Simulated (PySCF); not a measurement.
Gas-phase reaction: 2 GeH2Cl2 + Ge3H8 ⇌ 2 Ge2H6 + GeCl4

Computed with PySCF and rigid-rotor harmonic-oscillator thermochemistry at 1 bar. † marks an energy on the PBE0/def2-TZVP geometry and frequencies; other levels use their own. 6-31G* has spherical d functions here. All species are closed-shell singlets. B3LYP is the form with VWN-RPA correlation. Ge: all electrons, no relativistic terms. The harmonic model lacks anharmonicity and excited electronic states, which grow with temperature; levels with a mode under 35 cm⁻¹ are left out. Internal rotation in Ge3H8, Ge2H6 is treated as a harmonic vibration of one conformer, which makes the entropy rough.

ΔH° and ΔS° at 298 K: B3LYP/6-31G* 18 kJ, -40 J/K; BLYP/def2-TZVP† 15 kJ, -40 J/K; HF/6-31G* 32 kJ, -41 J/K.

Task: With the heat capacities included, give log10 K (1 bar) at 600, 1000, 1600, 1800, 2500 K from B3LYP/6-31G*, BLYP/def2-TZVP†, HF/6-31G*.

Result: 
```
T (K)  B3LYP/6-31G*  BLYP/def2-TZVP†  HF/6-31G*
-----  ------------  ---------------  ---------
600            -3.6             -3.3       -4.9
1000           -3.0             -2.8       -3.7
1600           -2.6             -2.4       -3.1
1800           -2.5             -2.4       -2.9
2500           -2.4             -2.2       -2.7
```
